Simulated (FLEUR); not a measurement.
Records of electronic-structure calculations.

**MnZn: which magnetic order is lowest**

It takes space group Pm-3m (No. 221, cubic). Conventional cell: a = 3.070 Å, b = 3.070 Å, c = 3.070 Å, α = 90.00°, β = 90.00°, γ = 90.00°. Mn has 8 Zn at 2.66 Å nearest. Zn has 8 Mn at 2.66 Å nearest. Farther neighbours are not listed.

```
Mn Zn
1.0
     6.14000    0.00000    0.00000
     3.07000    3.07000    0.00000
     3.07000    0.00000    3.07000
Mn Zn
2 2
Direct
  0.00000 0.00000 0.00000
  0.50000 0.00000 0.00000
  0.75000 0.50000 0.50000
  0.25000 0.50000 0.50000
```

- method: PBE; all-electron FLAPW, Dirac cores, scalar-relativistic bands
- program: FLEUR MaX-R8.1
- settings of one run: kmax 3.6 1/bohr, gmax 10.8 1/bohr, muffin tin radii Mn: 2.45, Zn: 2.45 bohr, lmax Mn: [10, 8], Zn: [10, 8], hist occupations, smearing width 0.05 eV, mixer Anderson, mixing 0.05, max iterations 90, stop 2.00e-5 me/bohr³, collinear spin, 5×10×10 k-mesh, mesh matched on, starting moments 3.5 -3.5 0 0 μB
- cost: 5 runs, 4.8 min in all on 4 MPI ranks of Intel Xeon Platinum 8259CL at 2.50GHz (Skylake/Cascade Lake), shared host (the runs of this entry)
- notes: This is the lowest of 5 finished starts, no proof of the ground state.
- lowest state found: antiferromagnetic (initial antiferro q=(1/2,1/2,1/2) +-)
- largest site spin moment: 3.54 μB
- next finished state: ferromagnetic, with opposed induced moments, 51.9 meV a seeded atom higher
- energy gained by spin polarisation: 1033 meV a seeded atom

The lowest state found is antiferromagnetic, reached from the start antiferro q=(1/2,1/2,1/2) +-, with moments up to 3.54 μB. The next finished state costs 52 meV a seeded atom.

[Logs and program files are shortened in this print: banners, set-up blocks, solver, clock and traceback lines can be left out without a mark of their own.]

[Logs are printed without paths, hosts, clocks, repeated set-up lines and the standing remarks that a program may print on its own settings, such as how far it seeks lower states.]

[Hosts, paths, dates, database ids (printed as entryN), source tags and the programs' standing remarks are cut or masked in the printed files.]

[Where a cell is said to come from a database of computed structures, the database is the Materials Project.]
